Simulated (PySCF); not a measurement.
Gas-phase reaction: Si(NH2)4 + N2 + 5 SiH2 ⇌ 6 H2SiNH

Computed with PySCF and rigid-rotor harmonic-oscillator thermochemistry at 1 bar. † marks an energy on the PBE0/def2-TZVP geometry and frequencies; other levels use their own. CCSD(T) freezes the core. 6-31G* has spherical d functions here. All species are closed-shell singlets. B3LYP is the form with VWN-RPA correlation. Si(NH2)4, H2SiNH: computed as isolated molecules; such fragments, hydroxides, amides, oligomers or adducts are transient or little studied in the gas. CCSD(T) isn't extrapolated to the basis-set limit. Warning, large T1 diagnostic: H2SiNH (CCSD(T)/def2-SVP†).

| level | ΔH°(298 K), kJ |
|---|---|
| B3LYP/6-31G* | 53 |
| B3LYP/def2-TZVP† | [?] |
| CCSD(T)/def2-SVP† | 114 |
| HF/6-31G* | [?] |
| PBE/def2-SVP | -34 |
| PBE/def2-TZVP† | -69 |
| PBE0/def2-SVP† | [?] |
| ωB97M-V/def2-TZVP† | 68 |
| ωB97X-V/def2-TZVP† | [?] |

What belongs in the gaps?


- B3LYP/def2-TZVP†, ΔH°(298 K), kJ: 2
- HF/6-31G*, ΔH°(298 K), kJ: 339
- PBE0/def2-SVP†, ΔH°(298 K), kJ: 61
- ωB97X-V/def2-TZVP†, ΔH°(298 K), kJ: 47
